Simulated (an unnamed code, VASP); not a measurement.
# Cross-check of Pb2C between VASP and the unnamed code, part 2 of 2

Wanted: the spread between two codes on one cell, functional and k mesh. The cell is generated by rule, not measured, and may not be a known phase. The cell is taken from a series of runs on this material, whose earlier steps may have relaxed, scaled, displaced or heated it; both programs get it as it stands.

VASP 6.6.1 and the unnamed code.

So far: Set-up; VASP: relaxation of cell and atoms, PBEsol.

The structure was built from a prototype and need not be the compound's stable phase.

## Step 3: unnamed code: relaxation of cell and atoms, PBEsol

Level of this step: the unnamed code beside VASP: Kohn-Sham DFT, plane waves, PBEsol (unnamed code).

The unnamed code runs on its PAW soft_1 files.

The same cell, functional, mesh and smearing now go to the unnamed code, which takes its cutoff from its data sets.

Contents of input.yaml:

```yaml
crystal:
  lattice:
    - [3.6495883316, 0.0, 0.0]
    - [0.0, 3.6495883316, 0.0]
    - [0.0, 0.0, 10.5884980789]
  atoms:
    - { symbol: C, position: [0.0, 0.0, 0.0] }
    - { symbol: C, position: [0.5, 0.5, 0.5] }
    - { symbol: Pb, position: [0.0, 0.5, 0.6310574103] }
    - { symbol: Pb, position: [0.5, 0.0, 0.3689425897] }
    - { symbol: Pb, position: [0.0, 0.5, 0.1310574103] }
    - { symbol: Pb, position: [0.5, 0.0, 0.8689425897] }
kpoints:
  mp_grid: { grid: [10, 10, 4] }
hamiltonian:
  xc: pbesol
  pseudopotentials: { kind: paw, paw: { folder: soft_1 }, xc_functional: pbe }
scf:
  occupations: { method: methfessel_paxton, width: 0.2 }
output:
  forces: true
  stress: true
  eigenvalues: true
relax:
  adjacent_minimum: "off"
  f_tol: 0.001
  max_steps: 60
  cell: { stress_tol: 0.01 }
```

Command:

```
> dft run input.yaml --threads 4 --pin off --max-ram 10240MiB --backend cpu --events-out ev --progress --plain --runs-dir out
```

Numbers of over 12 decimals in the logs are rounded to 6 here.

Output:

```text
Engine: dft, aarch64-unknown-linux-gnu
Pseudopotentials: kind: paw
Pseudopotential: C, paw, valence charge 4, recommended cutoff 420 eV (normal), soft_1/C.paw
Pseudopotential: Pb, paw, valence charge 14, recommended cutoff 420 eV (normal), soft_1/Pb.paw
Functional definition: PBEsol
  exchange = pbesol_x
  correlation = pbesol_c
Crystal: 6 atoms, lattice volume = 141.033 Å³
Basis set: ecut = 420 eV, 2795 PW (Γ), exchange–correlation on 50×50×144 points (8 copies of the dense FFT grid, shifted against one another)
Bands: 39, of which v1, the nominal top of the filled ones, is band 32 counted from 1 (31 counted from 0)
Symmetry: 16 space group operations
Space group: P42/nmc (ITA 137), of the structure as read, at distance tolerance 5.2e-5 Å
k-points: 63 of 400
Non-local potential: C, projectors of the file, l = 0: 2, l = 1: 2, l = 2: 1
Non-local potential: Pb, projectors of the file, l = 0: 2, l = 1: 2, l = 2: 2, l = 3: 1
PAW form: soft (Blöchl's): semilocal exchange-correlation on the pseudo side does not see the compensation charge
PAW frozen core: C, regenerated for the run's functional, and the local potential with it (the file was generated under x = pbe(κ = 0.804, μ = 0.219515), c = pbe(β = 0.066725))
PAW frozen core: Pb, regenerated for the run's functional, and the local potential with it (the file was generated under x = pbe(κ = 0.804, μ = 0.219515), c = pbe(β = 0.066725))
PAW one-centre angular grid: C, 110 points (default); XC on 64 Gauss nodes
PAW one-centre angular grid: Pb, 590 points (default); XC on 64 Gauss nodes
Initial density: superposition of atomic densities (chi_scale 0.1, normalization cell, long waves kept (reshape's long-wave potential 0.02 eV rms))
Initial wavefunctions: pseudopotential atomic-orbital guess
Functional: x = pbesol(κ = 0.804, μ = 0.123457), c = pbesol(β = 0.046)
SCF iter   1: F=—  HF=-47518.686836 eV  |F-HF|=—  |Δ(HF+E_count)|=         —  Δρ=7.56e-2  dr2=1.67e1  ethr=3.10e-3  ⟨swp⟩=7.7  Hψ=11109  notcnv=0
preconditioner: auto → Kerker (q_TF=auto, 2.392 Å⁻¹)  [metal: Δε(μ)=0.013 eV  Ē_g=14.847 eV  σ=0.200 eV  W_gap=0.06  n_scr=28 (ndim 8)  ℏωp=25.0 eV  f_vac=0.000  D(μ)=1.72/eV (n_scr^D=4)]
SCF iter   2: F=—  HF=-47516.150250 eV  |F-HF|=—  |Δ(HF+E_count)|=    2.54e0  S|Δr|=    0.00e0  Δρ=3.36e-2  dr2=3.75e0  ethr=3.10e-3  ⟨swp⟩=3.1  Hψ=4136  notcnv=0  defer=84
SCF iter   3: F=—  HF=-47515.424334 eV  |F-HF|=—  |Δ(HF+E_count)|=   7.26e-1  S|Δr|=    0.00e0  Δρ=6.23e-3  dr2=7.31e-2  ethr=3.10e-3  ⟨swp⟩=3.5  Hψ=3647  notcnv=0  defer=84
SCF iter   4: F=—  HF=-47515.409751 eV  |F-HF|=—  |Δ(HF+E_count)|=   1.46e-2  S|Δr|=    0.00e0  Δρ=1.23e-3  dr2=3.01e-3  ethr=1.14e-4  ⟨swp⟩=2.5  Hψ=4017  notcnv=0  defer=74
SCF iter   5: F=—  HF=-47515.409800 eV  |F-HF|=—  |Δ(HF+E_count)|=   4.91e-5  S|Δr|=    0.00e0  Δρ=3.71e-4  dr2=1.46e-4  ethr=4.70e-6  ⟨swp⟩=2.1  Hψ=4161  notcnv=0  defer=74
SCF iter   6: F=—  HF=-47515.409791 eV  |F-HF|=—  |Δ(HF+E_count)|=   9.18e-6  S|Δr|=    0.00e0  Δρ=9.00e-5  dr2=9.18e-6  ethr=2.29e-7  ⟨swp⟩=2.0  Hψ=4381  notcnv=0  defer=74
SCF iter   7: F=—  HF=-47515.409797 eV  |F-HF|=—  |Δ(HF+E_count)|=   6.42e-6  S|Δr|=    0.00e0  Δρ=2.19e-5  dr2=8.45e-7  ethr=1.43e-8  ⟨swp⟩=2.0  Hψ=4228  notcnv=0  defer=74
SCF iter   8: F=-47515.409797 eV  HF=-47515.409797 eV  |F-HF|=5.89e-10  |Δ(HF+E_count)|=   1.53e-7  S|Δr|=    0.00e0  Δρ=5.54e-6  dr2=5.77e-8  ethr=1.56e-10  ⟨swp⟩=13.9  Hψ=14190  notcnv=0
SCF 1 converged in 8 iterations: F = -47515.409797 eV  dr2 = 5.77e-8
  greatest PAW one-centre occupation: 0.979 electrons in one spin orbital (limit 2), on the Pb atom at site 4 (counted from 0), in its partial waves of l = 2
relax step   1: F+E_penalty+E_count = -47515.40979744 eV  Δ(F+E_penalty+E_count) = +0.000e0 eV  max|allowed force component| = 3.873e-2 eV/Å  Δτ_max = 0.0000 Å  P = -0.033 GPa  Ω = 141.033 Å³  (8 SCF iters, dr2 threshold 1.00e-7 eV, accepted)
[...]
relax step   4: F+E_penalty+E_count = -47515.41164908 eV  Δ(F+E_penalty+E_count) = -3.436e-4 eV  max|allowed force component| = 8.028e-3 eV/Å  Δτ_max = 0.0032 Å  P = +0.024 GPa  Ω = 140.816 Å³  energy of the carried Pulay correction = +9.121e-5 eV  (5 SCF iters, dr2 threshold 5.96e-8 eV, accepted)
[...]
relax step   5: F+E_penalty+E_count = -47515.41162164 eV  Δ(F+E_penalty+E_count) = +2.744e-5 eV  max|allowed force component| = 3.901e-4 eV/Å  Δτ_max = 0.0018 Å  P = -0.002 GPa  Ω = 140.989 Å³  energy of the carried Pulay correction = +1.871e-5 eV  (5 SCF iters, dr2 threshold 4.03e-9 eV, accepted)
[...]
relax step   6: F+E_penalty+E_count = -47515.41163369 eV  Δ(F+E_penalty+E_count) = -1.205e-5 eV  max|allowed force component| = 3.973e-4 eV/Å  Δτ_max = 0.0000 Å  P = -0.001 GPa  Ω = 140.989 Å³  stress off target by 4.59e-3 GPa  SCF on the basis re-selected at this cell (its energy is not comparable with the rows above)  (7 SCF iters)
basis re-selected at this cell: Δ(F+E_penalty+E_count) = -1.205e-5 eV, ΔP = +0.000 GPa vs the last step (what re-selecting the basis moved, of the pressure what is left beyond the Pulay correction that the steps carried, after the strain that the cell walked since its last selection, with what the two solves' SCF thresholds leave and, on support functions, any second-order correction that the steps lacked; it is no m [...]
SCF converged after 7 iterations
Stability not checked: this state was not tested for a lower state beside it, because cold or Methfessel-Paxton smearing, or corrected tetrahedra, fill the levels in a way that the test cannot read (fill_not_monotonic; see scf.lower_state_search)
Free energy (F): -47515.411634 eV
Harris-Foulkes:  -47515.411634 eV  (|F-HF|=7.28e-12)
Internal energy: -47515.411700 eV  (E = F + TS)
E sigma→0 (E₀):  -47515.411650 eV
Entropy (-TS):   0.000067 eV (0.011 meV/atom)
Fermi energy:    9.821065 eV
--- Per-component energies (eV) ---
  E_band       = -156.343281
  E_kinetic    = 1339.353574
  E_local      = -4311.386196  (includes V_loc(G=0)·N_el)
  E_nonlocal   = 1282.716323
  E_hartree    = 1652.605771
  E_xc         = -903.625904
  E_vxc        = -660.248720  (∫ρ·V_xc dr)
  E_paw        = -41172.829192  (= ΣΔE_a)
  E_vpaw       = -1111.989758  (= ΣTr[D̂ρ^β])
  E_aug_tail   = -0.000017  (compensation charges beyond the density's cutoff)
  E_ewald      = -5402.536942
  E_core_change = 0.290882  (= ΣΔE_core)
  E_smearing   = 0.000067  (= −TS)
  E_closure    = 0.000000  (closes the sum)
  Σ components = -47515.411634   (vs F -47515.411634, Δ=0.00e0)
--- Forces (eV/Å), atoms counted from 1 ---
  atom   1  C      0.00000000     0.00000000     0.00000000
  atom   2  C      0.00000000     0.00000000     0.00000000
  atom   3  Pb     0.00000000     0.00000000    -0.00039734
  atom   4  Pb     0.00000000     0.00000000     0.00039734
  atom   5  Pb     0.00000000     0.00000000    -0.00039734
  atom   6  Pb     0.00000000     0.00000000     0.00039734
  max |Σ_I F_I| component: 3.47e-17 eV/Å
--- Stress (GPa, compression-positive) ---
        0.000071       0.000000       0.000000
        0.000000       0.000071       0.000000
        0.000000       0.000000      -0.004590
  P = ⅓ Tr σ = -0.0015 GPa (-0.015 kbar)
--- Band table (eV; the first three rows and the last of 63) ---
  k-point 0: bands = [... 28 lower, 8.5881, 8.5881, 9.2170, 11.1740, 11.6010, 12.9879, 13.1053, 13.1102, ... 3 higher]
  k-point 1: bands = [... 28 lower, 8.5358, 8.5358, 9.6256, 10.8661, 11.8327, 12.5625, 13.2786, 13.2786, ... 3 higher]
  k-point 2: bands = [... 28 lower, 8.4596, 8.4596, 10.3006, 10.3006, 12.1766, 12.1766, 13.5471, 13.5471, ... 3 higher]
  k-point 62: bands = [... 28 lower, 8.2833, 8.2833, 8.5405, 8.5405, 8.5405, 8.5405, 9.4489, 9.4489, ... 3 higher]
--- Relaxed structure (5 steps of the walk, 4 accepted, 1 SCFs on fresh bases) ---
  F+E_penalty+E_count = -47515.41163369 eV   max|allowed force component| = 3.973e-4 eV/Å   (the final SCF, on the basis selected at the relaxed cell)
  cell:  # Å, volume = 140.9889 Å³
    - [3.661119, 0, 0.0]
    - [0, 3.661119, 0.0]
    - [0.0, 0.0, 10.518583]
  atoms:
    - { symbol: C, position: [0, 0, 0] }
    - { symbol: C, position: [0.5, 0.5, 0.5] }
    - { symbol: Pb, position: [0, 0.5, 0.631096] }
    - { symbol: Pb, position: [0.5, 0, 0.368904] }
    - { symbol: Pb, position: [0, 0.5, 0.131096] }
    - { symbol: Pb, position: [0.5, 0, 0.868904] }
```

Run time: 34 s. Hardware: 4 threads of Arm Neoverse V2, shared host; peak memory 0.68 GiB.

## Step 4: Side by side

Known differences besides the potentials themselves: the cutoff is 420 eV in the unnamed code and 600 eV in VASP; the unnamed code makes its cores anew for this functional, VASP keeps those of its PBE data sets; the unnamed code adds a Pulay correction to the stress that steers its cell, VASP none. Total energies have different zeros and are not compared.

The two programs side by side:

```
                                         quantity  unnamed   VASP  difference
                                      volume (Å³)  140.99  140.90     +0.07 %
edge a after relaxation, in the typed setting (Å)   3.661   3.660     +0.02 %
edge c after relaxation, in the typed setting (Å)  10.519  10.515     +0.03 %
```

## Step 5: Results

```
difference in volume (relaxation of cell and atoms, PBEsol) : 0.067 %
```

**Reading.** The difference in volume is 0.067 % (relaxation of cell and atoms, PBEsol), within the 1.2 % picked in this series as the mark of a large difference, as far as the stopping tolerances let one tell. How closely two codes agree says nothing of how well the functional describes the real material.

[Lines on the potential files, build, host, timing and source positions are cut from VASP's logs without a mark.]

[Logs are printed without paths, hosts, clocks, repeated set-up lines and the standing remarks that a program may print on its own settings, such as how far it seeks lower states.]

[Hosts, paths, dates, database ids (printed as entryN), source tags and the programs' standing remarks are cut or masked in the printed files.]

[VASP runs that did not converge can be left out without a line of their own.]
